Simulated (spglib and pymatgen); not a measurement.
Film: LaNiC2, Amm2 (No. 38), a = 3.9968 Å, b = 4.5388 Å, c = 6.1195 Å, α = β = γ = 90.00°.

Substrate: CaF2, Fm-3m (No. 225), a = b = c = 5.5160 Å, α = β = γ = 90.00°; face (110).

Problem. How well do low-index faces of LaNiC2 match CaF2 (110)? Give a small common cell within about 3 % in length and 1 % in angle.

Solution. This is not unique; one that fits is lattice matching after Zur and McGill, cells up to 250 Å², about 3 % in length and 1 % in angle, strain as put on the film; geometry alone, chemistry at the interface ignored.

```
film face  film meshes  substrate meshes  area (Å²)  side 1 (Å)  side 2 (Å)  angle (°)  strain 1 (%)  strain 2 (%)
---------  -----------  ----------------  ---------  ----------  ----------  ---------  ------------  ------------
(100)               11                 7      150.6       11.70       12.94       84.2          -0.4          -0.9
(010)                7                 8      172.1        3.90       44.13       90.0          -2.4          +3.0
(001)                5                 4       86.1        3.90       22.06       90.0          -2.4          -2.8
(110)             none                 –          –           –           –          –             –             –
```

CaF2: Coordinates from mp-2741 of the Materials Project (computed, not measured).

Coordinates from mp-1018048 of the Materials Project (computed, not measured). Worked out with spglib and pymatgen to 0.01 Å.
